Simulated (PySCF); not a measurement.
H4O4Zr (SMILES [OH][Zr]([OH])([OH])[OH]), singlet, at a GFN2-xTB geometry (such geometries of metal compounds can be far from the true shape) (core potentials on Zr). Base run: B3LYP/def2-SV(P) in PySCF.

The PySCF input:
```python
from pyscf import gto, scf, dft

mol = gto.M(
    atom='''
Zr   -0.000000   -0.000000    0.000000
O     1.497815   -0.632841   -0.965485
H     2.391839   -0.491399   -0.624992
O     0.634016    0.493746    1.711823
H     0.343261    1.321480    2.118689
O    -0.849443    1.528650   -0.719566
H    -1.701134    1.445697   -1.170080
O    -1.282388   -1.389555   -0.026771
H    -1.033967   -2.275778   -0.323617
''',
    basis='def2-sv(p)',
    ecp={'Zr': 'def2-sv(p)'},
    charge=0,
    spin=0,
    verbose=4,
)

mf = dft.RKS(mol)
mf.xc = 'b3lyp'
mf.kernel()
mf.analyze()
```

Variants of this job, named by their change:

| change | ΔE vs base (kcal/mol) | <S^2> | SCF cycles |
|---|---|---|---|
| base | 0.000 | 0.000 | 8 |
| charge = 0; multiplicity = 5 | 307.4 | 6.025 | 19 |
| reference = unrestricted | 0.000 | 0.000 | 8 |
| charge = 0; multiplicity = 5; reference = restricted open-shell | 311.2 | 6.000 | 32 |
| charge = 1; multiplicity = 4 | 393.6 | 3.776 | 17 |
| charge = 1; multiplicity = 4; reference = restricted open-shell | 397.5 | 3.750 | 15 |
| charge = -1; multiplicity = 2 | 19.39 | 0.750 | 11 |
| charge = 1; multiplicity = 2 | 245.2 | 0.762 | 18 |
| charge = 0; multiplicity = 3 | 156.0 | 2.009 | 32 |
| charge = -1; multiplicity = 2; reference = restricted open-shell | 19.41 | 0.750 | 11 |
| charge = 2; multiplicity = 1 | 657.7 | 0.000 | 18 |

Open shells are given as the SCF converged; they aren't shown to be the lowest states, and a large step between rows can be another state.

All states are at the same geometry, so the differences are vertical. Another spin state of an ion may lie lower. Anions depend strongly on diffuse functions, and one that lies above the neutral species isn't bound at this level. A row whose <S^2> is well above S(S+1) is a mixture of spin states.
